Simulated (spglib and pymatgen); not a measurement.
Space group P-62m (No. 189); a = b = 14.7280 Å, c = 4.5531 Å, α = β = 90.00°, γ = 120.00°

```
atom  site  symmetry       x       y       z
----  ----  --------  ------  ------  ------
Sr      3g       m2m  0.8136  0.8136  0.5000
Sr      2c      -6..  0.3333  0.6667  0.0000
Sr      3f       m2m  0.0000  0.5512  0.0000
In      6k       m..  0.1246  0.4791  0.5000
In      6j       m..  0.1955  0.3791  0.0000
In      1a      -62m  0.0000  0.0000  0.0000
In      3g       m2m  0.2770  0.2770  0.5000
Pt      3f       m2m  0.0000  0.3514  0.0000
Pt      6k       m..  0.3132  0.4824  0.5000
Pt      3f       m2m  0.1814  0.1814  0.0000
```

Problem. Generate every atomic position in the conventional cell.

Solution. 36 atoms, in fractional coordinates:

```json
[
 {"atom": "Sr", "x": "0.0000", "y": "0.1864", "z": "0.5000"},
 {"atom": "Sr", "x": "0.1864", "y": "0.0000", "z": "0.5000"},
 {"atom": "Sr", "x": "0.8136", "y": "0.8136", "z": "0.5000"},
 {"atom": "Sr", "x": "0.3333", "y": "0.6667", "z": "0.0000"},
 {"atom": "Sr", "x": "0.6667", "y": "0.3333", "z": "0.0000"},
 {"atom": "Sr", "x": "0.0000", "y": "0.5512", "z": "0.0000"},
 {"atom": "Sr", "x": "0.4488", "y": "0.4488", "z": "0.0000"},
 {"atom": "Sr", "x": "0.5512", "y": "0.0000", "z": "0.0000"},
 {"atom": "In", "x": "0.1246", "y": "0.4791", "z": "0.5000"},
 {"atom": "In", "x": "0.3545", "y": "0.8754", "z": "0.5000"},
 {"atom": "In", "x": "0.4791", "y": "0.1246", "z": "0.5000"},
 {"atom": "In", "x": "0.5209", "y": "0.6455", "z": "0.5000"},
 {"atom": "In", "x": "0.6455", "y": "0.5209", "z": "0.5000"},
 {"atom": "In", "x": "0.8754", "y": "0.3545", "z": "0.5000"},
 {"atom": "In", "x": "0.1836", "y": "0.8045", "z": "0.0000"},
 {"atom": "In", "x": "0.1955", "y": "0.3791", "z": "0.0000"},
 {"atom": "In", "x": "0.3791", "y": "0.1955", "z": "0.0000"},
 {"atom": "In", "x": "0.6209", "y": "0.8164", "z": "0.0000"},
 {"atom": "In", "x": "0.8045", "y": "0.1836", "z": "0.0000"},
 {"atom": "In", "x": "0.8164", "y": "0.6209", "z": "0.0000"},
 {"atom": "In", "x": "0.0000", "y": "0.0000", "z": "0.0000"},
 {"atom": "In", "x": "0.0000", "y": "0.7230", "z": "0.5000"},
 {"atom": "In", "x": "0.2770", "y": "0.2770", "z": "0.5000"},
 {"atom": "In", "x": "0.7230", "y": "0.0000", "z": "0.5000"},
 {"atom": "Pt", "x": "0.0000", "y": "0.3514", "z": "0.0000"},
 {"atom": "Pt", "x": "0.3514", "y": "0.0000", "z": "0.0000"},
 {"atom": "Pt", "x": "0.6486", "y": "0.6486", "z": "0.0000"},
 {"atom": "Pt", "x": "0.1692", "y": "0.6868", "z": "0.5000"},
 {"atom": "Pt", "x": "0.3132", "y": "0.4824", "z": "0.5000"},
 {"atom": "Pt", "x": "0.4824", "y": "0.3132", "z": "0.5000"},
 {"atom": "Pt", "x": "0.5176", "y": "0.8308", "z": "0.5000"},
 {"atom": "Pt", "x": "0.6868", "y": "0.1692", "z": "0.5000"},
 {"atom": "Pt", "x": "0.8308", "y": "0.5176", "z": "0.5000"},
 {"atom": "Pt", "x": "0.0000", "y": "0.8186", "z": "0.0000"},
 {"atom": "Pt", "x": "0.1814", "y": "0.1814", "z": "0.0000"},
 {"atom": "Pt", "x": "0.8186", "y": "0.0000", "z": "0.0000"}
]
```

The structure is the DFT-relaxed one (GGA, GGA+U or r2SCAN) of Materials Project entry mp-21718. Analysis: spglib and pymatgen, 0.01 Å.
